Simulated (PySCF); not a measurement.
Gas-phase reaction: HI + HCl = ICl + 2 H

Computed with PySCF and rigid-rotor harmonic-oscillator thermochemistry at 1 bar. † marks an energy on the PBE0/def2-TZVP geometry and frequencies. MP2 and CCSD(T) freeze the core. Open shells (unrestricted): H (multiplicity 2); the rest are closed-shell singlets. B3LYP is the form with VWN-RPA correlation. I: scalar-relativistic def2 core potential, no spin-orbit coupling. MP2 isn't extrapolated to the basis-set limit. CCSD(T) isn't extrapolated to the basis-set limit.

| level | ΔH°(298 K), kJ |
|---|---|
| B3LYP/def2-TZVP† | ? |
| BLYP/def2-TZVP† | ? |
| CCSD(T)/def2-SVP† | 531 |
| CCSD(T)/def2-TZVPP† | ? |
| HF/def2-TZVP† | 434 |
| MP2/def2-SVP† | 512 |
| MP2/def2-TZVPP† | 514 |
| PBE/def2-TZVP† | 494 |
| PBE0/def2-SVP† | ? |
| r2SCAN/def2-TZVP† | 513 |
| LDA/def2-TZVP† | 540 |

Problem. Some entries are withheld; supply them.

Solution. 
- B3LYP/def2-TZVP†, ΔH°(298 K), kJ: 521
- BLYP/def2-TZVP†, ΔH°(298 K), kJ: 509
- CCSD(T)/def2-TZVPP†, ΔH°(298 K), kJ: 534
- PBE0/def2-SVP†, ΔH°(298 K), kJ: 514
